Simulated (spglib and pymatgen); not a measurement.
Space group P2/m (No. 10); a = 6.061 Å, b = 3.472 Å, c = 6.381 Å, α = 90.00°, β = 90.23°, γ = 90.00°

| atom | site | symmetry | x | y | z |
|---|---|---|---|---|---|
| Ti | 1a | 2/m | 0.0000 | 0.0000 | 0.0000 |
| V | 1e | 2/m | 0.5000 | 0.5000 | 0.0000 |
| Se | 2m | m | 0.6632 | 0.0000 | 0.2386 |
| Se | 2n | m | 0.1681 | 0.5000 | 0.2427 |

Question: Decompose the zone-centre vibrations into irreducible representations and say which are IR or Raman active.

Answer: Point group 2/m, 6 atoms in the primitive cell, 18 modes. Γ = 4Ag + 2Bg + 4Au + 8Bu. Acoustic: Au + 2Bu. IR active: 3Au + 6Bu. Raman active: 4Ag + 2Bg. Silent: none. (Labels as in phonopy's character tables, standard setting.)

The structure is the DFT-relaxed one (GGA, GGA+U or r2SCAN) of Materials Project entry mp-1216764. Worked out with spglib and pymatgen to 0.01 Å.
